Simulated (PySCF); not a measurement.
Gas-phase reaction: 2 Zn(OH)2 ⇌ 2 Zn + 2 H2O + O2

Computed with PySCF and rigid-rotor harmonic-oscillator thermochemistry at 1 bar. † marks an energy on the PBE0/def2-TZVP geometry and frequencies. MP2 and CCSD(T) freeze the core. Open shells (unrestricted): O2 (multiplicity 3); the rest are closed-shell singlets. B3LYP is the form with VWN-RPA correlation. Zn: all electrons, no relativistic terms. Zn(OH)2: computed as isolated molecules; such fragments, hydroxides, amides, oligomers or adducts are transient or little studied in the gas. MP2 isn't extrapolated to the basis-set limit. CCSD(T) isn't extrapolated to the basis-set limit.

| level | ΔH°(298 K), kJ |
|---|---|
| B3LYP/def2-TZVP† | [?] |
| BLYP/def2-TZVP† | [?] |
| CCSD(T)/def2-SVP† | 466 |
| HF/def2-TZVP† | 408 |
| M06-2X/def2-TZVP† | [?] |
| MP2/def2-SVP† | 545 |
| PBE0/def2-QZVP† | 538 |
| r2SCAN/def2-TZVP† | [?] |

Problem. Fill in the missing entries.

Solution. 
- B3LYP/def2-TZVP†, ΔH°(298 K), kJ: 474
- BLYP/def2-TZVP†, ΔH°(298 K), kJ: 450
- M06-2X/def2-TZVP†, ΔH°(298 K), kJ: 542
- r2SCAN/def2-TZVP†, ΔH°(298 K), kJ: 558
